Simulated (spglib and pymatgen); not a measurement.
An unreduced description of a crystal follows.

```xyz
32
Lattice="0.1033 10.0331 3.4141 5.7416 3.3460 -10.0067 -8.3257 -2.4322 7.3994" Properties=species:S:1:pos:R:3 pbc="T T T"
O     -5.2186     0.2103     2.7965
O      2.5263     5.0035    -3.1997
O     -2.6484     0.5660     0.3738
O     -1.9298     6.1875     1.6318
O      3.7880     8.8142    -5.8590
O      3.0694     3.1927    -7.1170
O      0.9380     7.5715    -3.4699
O     -1.3867     4.3767    -2.2855
O      0.8437    10.2648    -2.4325
O      0.3991     9.1485     0.3613
O      0.9117     6.6075    -1.0373
O     -2.3505     1.6244    -2.2949
O     -4.8356     5.3236     4.2091
O      5.4454    11.3740    -6.6046
O     -4.2026     8.0393     4.5334
O     -2.0803     3.4228     0.8119
O      3.2199     5.9575    -6.2972
O     -1.9675     6.7377    -0.8823
O      0.2016     1.8087    -2.0154
O      0.2279     2.7727    -4.4479
Sm    -3.4041     4.4834     2.4958
Sm    -0.6187     5.0181    -0.0776
Sm     2.2812     9.5164    -4.1195
Sm     1.7529    10.9914    -0.3345
Sm     1.7583     4.3622    -5.4077
Sm    -0.5100     8.4219    -1.7367
Sm    -1.0383     9.8969     2.0483
Sm     4.5437     4.8968    -7.9810
Ti    -3.9942    -0.2663     1.4159
Ti     5.1338     9.6465    -6.9012
Ti     2.2484     6.5588    -2.3793
Ti    -1.1088     2.8214    -3.1060
```

Q: Find the space group, the conventional cell and the occupied Wyckoff positions.

A: Orthorhombic, point group mmm, Pearson symbol oP32; the primitive cell holds 32 atoms. Sites, in one of the equivalent choices of origin:

Space group Pnma (No. 62); a = 10.5986 Å, b = 3.7828 Å, c = 11.4011 Å, α = 90.00°, β = 90.00°, γ = 90.00°

```csv
atom,site,symmetry,x,y,z
Sm,4c,.m.,0.1092,0.2500,0.7217
Sm,4c,.m.,0.1371,0.2500,0.0566
Ti,4c,.m.,0.1795,0.2500,0.3782
O,4c,.m.,0.0076,0.7500,0.1042
O,4c,.m.,0.0159,0.2500,0.3428
O,4c,.m.,0.2234,0.2500,0.5393
O,4c,.m.,0.2356,0.7500,0.3811
O,4c,.m.,0.2629,0.2500,0.2301
```

Coordinates from mp-770806 of the Materials Project (computed, not measured). (spglib and pymatgen; tolerance 0.01 Å.)
